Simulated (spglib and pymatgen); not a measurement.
## NaEr(MoO₄)₂: a form to analyse

Space group I-4 (No. 82); a = 5.228 Å, b = 5.228 Å, c = 11.351 Å, α = 90.00°, β = 90.00°, γ = 90.00°

```csv
atom,site,symmetry,x,y,z
Na,2a,-4..,0.0000,0.0000,0.0000
Er,2c,-4..,0.0000,0.5000,0.2500
Mo,2b,-4..,0.0000,0.0000,0.5000
Mo,2d,-4..,0.5000,0.0000,0.2500
O,8g,1,0.2544,0.3540,0.0900
O,8g,1,0.3362,0.2472,0.3316
```

**Question.** Compute the powder pattern for Mo Kα radiation (λ = 0.71073 Å).

**Answer.** Simulated powder pattern, Mo Kα, λ = 0.71073 Å (kinematic, ideal powder, no thermal factors, no anomalous dispersion; the 30 strongest lines at most, above 1 %, up to 2θ = 45°):

```csv
2θ (°),d (Å),I/Imax (%),hkl
7.18,5.676,14,(002)
8.58,4.749,20,(101)
11.03,3.697,10.0,(110)
13.18,3.098,100,(112)
13.32,3.065,6.5,(103)
14.39,2.838,13,(004)
15.63,2.614,19,(200)
17.22,2.374,6.7,(202)
17.86,2.290,8.0,(121)+(211)
18.17,2.251,8.3,(114)
20.58,1.989,5.7,(213)+(123)
21.30,1.923,35,(204)
22.17,1.848,15,(220)
23.33,1.758,3.4,(222)
24.36,1.684,19,(116)
25.87,1.587,32,(312)+(132)
26.53,1.549,15,(224)+(107)
28.81,1.428,3.5,(314)+(134)
31.55,1.307,4.6,(400)
33.11,1.247,8.3,(208)
33.17,1.245,15,(136)+(316)
34.33,1.204,6.6,(332)
34.84,1.187,6.5,(404)+(307)
35.39,1.169,6.4,(420)+(240)
36.81,1.126,4.8,(228)
38.23,1.085,4.6,(1 1 10)
38.39,1.081,9.5,(244)+(424)
40.26,1.033,3.7,(336)
41.25,1.009,7.2,(152)+(512)
44.64,0.936,5.4,(3 1 10)+(1 3 10)
```

The structure is the DFT-relaxed one (GGA, GGA+U or r2SCAN) of Materials Project entry mp-1221047. Analysis: spglib and pymatgen, 0.01 Å.
